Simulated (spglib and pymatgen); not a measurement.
Ho$_{3}$In: hexagonal, a = 6.7911 Å, b = 6.7911 Å, c = 5.5947 Å, α = 90.00°, β = 90.00°, γ = 120.00°.

Task: Give the spacings of the planes (-1 2 2) and (-1 1 1) and the angle between them.

Result: d(-1 2 2) = 2.159 Å, d(-1 1 1) = 4.054 Å, angle between normals 20.2°; both lie in the zone [0 -1 1].

Task: Give the spacings of the planes (2 -1 1) and (1 1 -1) and the angle between them.

Result: d(2 -1 1) = 2.903 Å, d(1 1 -1) = 2.903 Å, angle between normals 84.5°; both lie in the zone [011].

Task: Compute d for (322) and (0 1 -1) and their interplanar angle.

Result: d(322) = 1.215 Å, d(0 1 -1) = 4.054 Å, angle between normals 79.4°; both lie in the zone [-4 3 3].

Structure: Materials Project mp-973465, relaxed with DFT. By spglib and pymatgen, symprec 0.01 Å.
